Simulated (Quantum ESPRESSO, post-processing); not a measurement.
# Complex bands of NaBeBr3 (cubic perovskite type) under compression and tension, part 2 of 2

Wanted: energy, gap and decay constants of NaBeBr3 (cubic perovskite type) over a range of lattice constants.

Quantum ESPRESSO 7.5; plane-wave DFT, PBE, GBRV ultrasoft pseudopotentials.

So far. Step 6 (Ground state, a = 4.879 Å): The run needed 9 iterations to bring the estimated error under 1e-09 Ry.

The structure was built from a prototype and need not be the compound's stable phase.

## (9) Complex bands with pwcond.x, a = 5.025 Å (continued)

K across = (0, 0) in the cell's reciprocal vectors; values within 0.0025 1/Å of each other count once, columns are sorted by size at each energy, a dash where no further value was kept. Im kz of the slowest decaying states against energy, zero at the highest filled level of the SCF mesh:

| energy (eV) | decay 1 (Å⁻¹) | decay 2 (Å⁻¹) | decay 3 (Å⁻¹) |
| --- | --- | --- | --- |
| -0.92 | 0.216 | 0.344 | 0.542 |
| -0.69 | 0.038 | 0.087 | 0.338 |
| -0.46 | 0.123 | 0.251 | 0.403 |
| -0.23 | 0.155 | 0.316 | 0.445 |
| 0.00 | 0.17 | 0.36 | 0.457 |
| 0.23 | 0.17 | 0.393 | 0.436 |
| 0.46 | 0.155 | 0.417 | 0.512 |
| 0.69 | 0.121 | 0.398 | 0.438 |
| 0.92 | 0.023 | 0.381 | 0.455 |
| 1.15 | 0.365 | 0.468 | 0.538 |
| 1.38 | 0.35 | 0.478 | 0.542 |
| 1.61 | 0.333 | 0.487 | 0.543 |
| 1.84 | 0.315 | 0.493 | 0.543 |
| 2.07 | 0.294 | 0.497 | 0.541 |
| 2.30 | 0.27 | 0.5 | 0.538 |
| 2.76 | 0.204 | 0.501 | 0.527 |
| 2.99 | 0.154 | 0.499 | 0.52 |
| 3.22 | 0.062 | 0.496 | 0.511 |
| 3.45 | 0.492 | 0.501 | 0.888 |
| 3.68 | 0.487 | 0.491 | 0.86 |
| 3.91 | 0.031 | 0.478 | 0.832 |
| 4.14 | 0.041 | 0.465 | 0.472 |
| 4.37 | 0.027 | 0.45 | 0.463 |
| 4.60 | 0.434 | 0.453 | 0.74 |
| 4.83 | 0.416 | 0.441 | 0.707 |
| 5.06 | 0.032 | 0.397 | 0.427 |
| 5.29 | 0.039 | 0.375 | 0.412 |
| 5.52 | 0.351 | 0.394 | 0.601 |
| 5.75 | 0.032 | 0.324 | 0.375 |
| 5.98 | 0.049 | 0.293 | 0.352 |

## (10) SCF with pw.x, a = 5.172 Å

a4.scf.in reads:

```
&control
  prefix = 'a4.scf'
  outdir = './out'
  pseudo_dir = './pseudo'
  calculation = 'scf'
  tprnfor = .true.
/
&system
  ibrav = 0
  nat = 5
  ntyp = 3
  ecutwfc = 40
  ecutrho = 200
  occupations = 'fixed'
  nbnd = 21
/
&electrons
  conv_thr = 1e-09
  mixing_beta = 0.6
  electron_maxstep = 120
/
ATOMIC_SPECIES
  Na  22.9898  na_pbe_v1.5.uspp.F.UPF
  Br  79.9040  br_pbe_v1.4.uspp.F.UPF
  Be  9.0122  be_pbe_v1.4.uspp.F.UPF
CELL_PARAMETERS angstrom
  5.17200000000000 0.00000000000000 0.00000000000000
  0.00000000000000 5.17200000000000 0.00000000000000
  0.00000000000000 0.00000000000000 5.17200000000000
ATOMIC_POSITIONS crystal
  Na  0.000000000000 0.000000000000 0.000000000000
  Br  0.500000000000 0.500000000000 0.000000000000
  Be  0.500000000000 0.500000000000 0.500000000000
  Br  0.500000000000 0.000000000000 0.500000000000
  Br  0.000000000000 0.500000000000 0.500000000000
K_POINTS automatic
  6 6 6 0 0 0
```

On the command line:

```sh
$ OMP_NUM_THREADS=1 mpirun -n 4 pw.x -nk 4 -in a4.scf.in > a4.scf.out
```

The job ended after 9.4 s (4 MPI ranks of Intel Xeon Platinum 8488C (Sapphire Rapids), shared host; peak memory 0.46 GiB).

Read from the output:

```
free energy                          : -3597.8457 eV
valence top, on the run's zero       : 2.023 eV
conduction bottom, on the run's zero : 2.813 eV
gap by band count                    : 0.7891 eV
```

## (11) Complex bands with pwcond.x, a = 5.172 Å

a4.cbs.in reads:

```
&inputcond
  outdir = './out'
  prefixl = 'a4.scf'
  band_file = 'a4.cbs'
  ikind = 0
  ewind = 4.0
  epsproj = 1e-05
  nz1 = 7
  energy0 = 5.98
  denergy = -0.23
/
3
  0.00000000 0.00000000 1.00000000
  0.50000000 0.00000000 1.00000000
  0.50000000 0.50000000 1.00000000
31
```

On the command line:

```sh
$ OMP_NUM_THREADS=1 mpirun -n 4 pwcond.x -in a4.cbs.in > a4.cbs.out
```

Run time: 5.6 min. Hardware: 4 MPI ranks; peak memory 0.47 GiB; 22 min of CPU time.

This step gave:

* peak of the smallest κ at the zone centre: 0.151 Å⁻¹
* peak of the smallest κ at (1/2, 0): 0.469 Å⁻¹
* peak of the smallest κ at (1/2, 1/2): 0.267 Å⁻¹

K across = (0, 0) in the cell's reciprocal vectors; values within 0.0025 1/Å of each other count once, columns are sorted by size at each energy, a dash where no further value was kept. Im kz of the slowest decaying states against energy, zero at the highest filled level of the SCF mesh:

| energy (eV) | decay 1 (Å⁻¹) | decay 2 (Å⁻¹) | decay 3 (Å⁻¹) |
| --- | --- | --- | --- |
| -0.92 | 0.539 | 0.644 | 1.31 |
| -0.69 | 0.292 | 0.417 | 0.522 |
| -0.46 | 0.099 | 0.226 | 0.387 |
| -0.23 | 0.137 | 0.31 | 0.442 |
| 0.00 | 0.151 | 0.361 | 0.468 |
| 0.23 | 0.147 | 0.399 | 0.45 |
| 0.46 | 0.126 | 0.428 | 0.434 |
| 0.69 | 0.075 | 0.418 | 0.451 |
| 0.92 | 0.402 | 0.47 | 0.547 |
| 1.15 | 0.386 | 0.485 | 0.554 |
| 1.38 | 0.37 | 0.497 | 0.558 |
| 1.61 | 0.353 | 0.506 | 0.56 |
| 1.84 | 0.333 | 0.514 | 0.56 |
| 2.07 | 0.311 | 0.519 | 0.559 |
| 2.30 | 0.284 | 0.523 | 0.556 |
| 2.76 | 0.212 | 0.526 | 0.545 |
| 2.99 | 0.157 | 0.525 | 0.538 |
| 3.22 | 0.051 | 0.523 | 0.53 |
| 3.45 | 0.52 | 0.893 | 0.906 |
| 3.68 | 0.05 | 0.51 | 0.515 |
| 3.91 | 0.062 | 0.498 | 0.51 |
| 4.14 | 0.059 | 0.485 | 0.503 |
| 4.37 | 0.038 | 0.47 | 0.495 |
| 4.60 | 0.454 | 0.485 | 0.75 |
| 4.83 | 0.029 | 0.437 | 0.475 |
| 5.06 | 0.049 | 0.417 | 0.462 |
| 5.29 | 0.037 | 0.396 | 0.449 |
| 5.52 | 0.373 | 0.433 | 0.621 |
| 5.75 | 0.013 | 0.347 | 0.416 |
| 5.98 | 0.318 | 0.396 | 0.546 |

## (12) The series side by side

Energy, gap and decay by lattice constant:

| a (Å) | energy over the lowest (eV a cell) | gap on the mesh (eV) | slowest κ at mid-gap (1/Å) | at k across | peak of κ at the zone centre (1/Å) |
| --- | --- | --- | --- | --- | --- |
| 4.586 | 0.844 | 0.89 | 0.205 | (1/2, 1/2) | - |
| 4.733 | 0.263 | 1.01 | 0.194 | the zone centre | - |
| 4.879 | 0.011 | 1.01 | 0.174 | the zone centre | 0.192 |
| 5.025 | 0.000 | 0.93 | 0.154 | the zone centre | 0.170 |
| 5.172 | 0.170 | 0.79 | 0.132 | the zone centre | 0.151 |

## (13) By hand

Through 10 Å of barrier T ∝ exp(−2κd) is exp(−20 × 0.205) = 0.017 at a = 4.586 Å and exp(−20 × 0.132) = 0.071 at 5.172 Å, interfaces aside.

## (14) Summary of results

| Property | Result |
| --- | --- |
| lattice constant of least energy | 4.958 Å |
| at a = 4.586 Å: gap, slowest decay at mid-gap | 0.89 eV, 0.205 1/Å |
| at a = 4.733 Å: gap, slowest decay at mid-gap | 1.01 eV, 0.194 1/Å |
| at a = 4.879 Å: gap, slowest decay at mid-gap | 1.01 eV, 0.174 1/Å |
| at a = 5.025 Å: gap, slowest decay at mid-gap | 0.93 eV, 0.154 1/Å |
| at a = 5.172 Å: gap, slowest decay at mid-gap | 0.79 eV, 0.132 1/Å |

What this shows: At a = 5.025 Å, the point nearest the energy minimum, the gap is 0.93 eV and the slowest state decays with κ = 0.154 1/Å at mid-gap (PBE, GBRV ultrasoft). A third-order Birch-Murnaghan fit puts the least energy at a = 4.958 Å. As the lattice grows from 4.59 to 5.17 Å the gap changes direction (0.89 to 0.79 eV) and the slowest decay at mid-gap falls (0.205 to 0.132 1/Å). The slowest decay moves between points: (1/2, 1/2) at 4.59 Å, the zone centre at 4.73 Å, the zone centre at 4.88 Å, the zone centre at 5.03 Å and the zone centre at 5.17 Å. In a two-band model κ at mid-gap is 0.5123 √(m* E_g/4) with m* in electron masses; the values here ask for m* of 0.34 to 0.72, while κ/E_g runs from 0.167 to 0.231 1/(Å eV). κ at mid-gap is interpolated between grid points. Where the gap is indirect this mass is a fitting number, not a band mass. The cubic structure is imposed; its stability was not tested, and many such compounds tilt or take other structures. Only three points across the current were solved, and the gap is that of the SCF mesh. A semilocal gap is too small, and so are decay constants deep inside it. Spin-orbit coupling is left out; depending on the atoms that carry the levels of interest, it can split and shift them by tens to hundreds of meV.

[Logs are printed without paths, hosts, clocks, repeated set-up lines and the standing remarks that a program may print on its own settings, such as how far it seeks lower states.]

[Hosts, paths, dates, database ids (printed as entryN), source tags and the programs' standing remarks are cut or masked in the printed files.]

[Maps of the electrostatic potential energy from the unnamed code leave out the sawtooth potential of an applied field or a dipole correction, so their vacuum need not be flat; planar profiles and work functions include it.]
